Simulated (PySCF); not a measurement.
Gas-phase reaction: 2 GaCl2 + 2 HCl → 2 GaCl3 + H2

Method: PySCF energies (xtb for GFN2) plus ideal-gas RRHO corrections (1 bar). † marks an energy on the PBE0/def2-TZVP geometry and frequencies; other levels use their own. MP2 and CCSD(T) freeze the core. Open shells (unrestricted): GaCl2 (multiplicity 2); the rest are closed-shell singlets. GFN2 has no spin-polarisation term. B3LYP is the form with VWN-RPA correlation. Ga: all electrons, no relativistic terms. GaCl2: computed as isolated molecules; such fragments, hydroxides, amides, oligomers or adducts are transient or little studied in the gas. MP2 isn't extrapolated to the basis-set limit. CCSD(T) isn't extrapolated to the basis-set limit.

| level | ΔH°(298 K), kJ |
|---|---|
| B3LYP/def2-TZVP† | [?] |
| CCSD(T)/def2-SVP† | -412 |
| GFN2-xTB | [?] |
| M06-2X/def2-TZVP† | -404 |
| MP2/def2-SVP† | [?] |
| PBE/def2-SVP | -370 |
| PBE/def2-TZVP† | -356 |
| ωB97M-V/def2-TZVP† | [?] |

Task: What belongs in the gaps?

Result: 
- B3LYP/def2-TZVP†, ΔH°(298 K), kJ: -354
- GFN2-xTB, ΔH°(298 K), kJ: -406
- MP2/def2-SVP†, ΔH°(298 K), kJ: -430
- ωB97M-V/def2-TZVP†, ΔH°(298 K), kJ: -396
